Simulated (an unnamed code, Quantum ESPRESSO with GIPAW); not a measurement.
# From a shielding tensor to span, skew and asymmetry: 19F in K2LiAlF6

A GIPAW calculation (PBEsol, plane-wave PAW, Quantum ESPRESSO with GIPAW in a patched development version; no macroscopic shape term) gives this shielding tensor, in ppm and Cartesian axes, for one F site of K2LiAlF6 (atom 4; bound to AlLiK4; site symmetry 4mm):

```
    300.00        0.00        0.00
      0.00      300.00        0.00
      0.00        0.00      314.12
```

The cell is the Fm-3m form of a database entry, atoms relaxed, static and at 0 K.

Shifts follow from reference lines fitted to measured solids with this functional and these files. 19F: δ = (90.6 − σ) / 1.258, zero at CFCl3, fitted to 14 measured values, from BaF2, BaLiF3, CdF2, InF3, K3YF6, KF, LiF, MgF2 and NaF and others, with a scatter of 7.1 ppm r.m.s. (CaF2, LaF3 and ScF3 fall off this line, as semilocal functionals put their cations' empty d or f shells too low, and are left out), on σ without the shape term. Kinds of site that fitted badly were split off after the misses were seen, so the scatter is that of the points kept.

**Task.** Find the isotropic shielding, the principal values, span and skew, and the reduced anisotropy and asymmetry, and turn them into shifts.

1. The isotropic value is a third of the trace: (300.00 + 300.00 + 314.12) / 3 = 304.7 ppm.

2. Line positions depend to first order on the symmetric part alone, (σ + σᵀ)/2, which here differs from the tensor by rounding at most. Less the isotropic value it is

```
     -4.71        0.00        0.00
      0.00       -4.71        0.00
      0.00        0.00        9.41
```

3. For this traceless matrix D, let p = tr(D²)/6 = 22.15 and q = det(D)/2 = 104.3. With φ = arccos(q / p^(3/2)) / 3 = 0.00°, the eigenvalues are 2√p cos(φ + 120°·m): 9.4, -4.7 and -4.7. So σ11 = 300.0, σ22 = 300.0 and σ33 = 314.1 ppm.

4. Span Ω = σ33 − σ11 = 14.1 ppm. Skew κ = 3(σ_iso − σ22)/Ω = 1.00.

5. In the Haeberlen order, zz is the value farthest from σ_iso (314.1), yy the nearest (300.0). The reduced anisotropy is σ_zz − σ_iso = 9.4 ppm and η = (σ_yy − σ_xx)/(σ_zz − σ_iso) = 0.00. η = 0 and κ = ±1 follow from the axis through the site.

6. On the shift scale δ = (90.6 − σ) / 1.258: δ_iso = -170.3 ppm, δ11 = -166.6, δ22 = -166.6, δ33 = -177.8 ppm. From the shielding alone, a static powder pattern of a rigid site has its edges at δ11 and δ33 and its peak at δ22; dipolar couplings among these abundant spins would blur it. The line's scatter, 7.1 ppm, is the least error to expect on δ_iso. The slope was fitted to isotropic values, so its use on principal values is an assumption.

Measured cost of this study's runs, whether or not they are used above (PBEsol, K2LiAlF6, 10 atoms), on shared hosts:

| program | run | k-mesh | cutoff | hardware | runs | wall time |
| --- | --- | --- | --- | --- | --- | --- |
| unnamed code | SCF and fields at the nuclei | 4×4×4 | 420 eV | 4 threads of Arm Neoverse V2 | 1 | 3.4 s |

Each time is that of one step. Some steps read the files of earlier runs, which need not all be listed here.

[Banner, clock, file and message-heading lines were taken out of the pw.x and gipaw.x logs.]

[Logs are printed without paths, hosts, clocks, repeated set-up lines and the standing remarks that a program may print on its own settings, such as how far it seeks lower states.]

[Hosts, paths, dates, database ids (printed as entryN), source tags and the programs' standing remarks are cut or masked in the printed files.]

[This study's Quantum ESPRESSO runs used a patched development version (8.0dev).]
